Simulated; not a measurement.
Migration barriers of hydrogen in oxides: PBE bands (plane waves to 420 eV, PAW, climbing-image NEB) beside the CHGNet universal potential on its own band (it has no charge state). Forward barriers of single hops from the lowest site run, static nuclei, no finite-size correction. The rows are a random draw from the bands that converged and passed our checks of state and shape. Saddle orders were checked for a part of the study's bands only and are not shown. Charge states are imposed.

| Defect | Route | Hop (Å), direction in the unit cell | End over start, densest mesh run (eV) | Cell and PBE mesh | CHGNet k-points | PBE (eV) |
|---|---|---|---|---|---|---|
| interstitial H in ferroelectric LiNbO3, charge +1 | H moves farthest | 2.35 along (-0.49, -0.41, 0.00) | 0.00 | 120 sites, Γ | none | 1.08 |
| interstitial H in rock-salt CaO, charge -1 | H moves farthest | 2.41 along (0.00, 0.00, -0.50) | 0.00 | 64 sites, Γ | none | 1.14 |
| interstitial H in anatase TiO2, charge +1 | H moves farthest | 1.21 along (0.32, 0.00, 0.00) | 0.00 | 108 sites, Γ | none | 0.58 |
| interstitial H in rutile SnO2, charge +1 | H moves farthest | 1.02 along (0.07, 0.20, 0.00) | 0.00 | 72 sites, one k-point at (0.250, 0.250, 0.250) | none | 0.35 |
| interstitial H in rutile SnO2, charge +1 | H moves farthest | 1.77 along (-0.07, 0.13, 0.50) | 0.00 | 72 sites, one k-point at (0.250, 0.250, 0.250) | none | 0.68 |
| interstitial H in Si2N2O (Cmc2_1), charge +1 | H moves farthest | 1.91 along (0.05, 0.32, -0.13) | 0.21 | 80 sites, Γ | none | 1.57 |

Task: What does CHGNet give for each row, and how does it differ from PBE over these rows?

Result: In the order of the rows: 0.78, 0.47, 0.36, 0.19, 0.52, 1.39 eV. Against PBE it lies higher in 0 of 6 rows and lower in 6 (differences over 0.07 eV). The mean difference is -0.28 eV (median -0.20) and the mean size 0.28 eV; the largest, -0.67 eV, is in row 2.
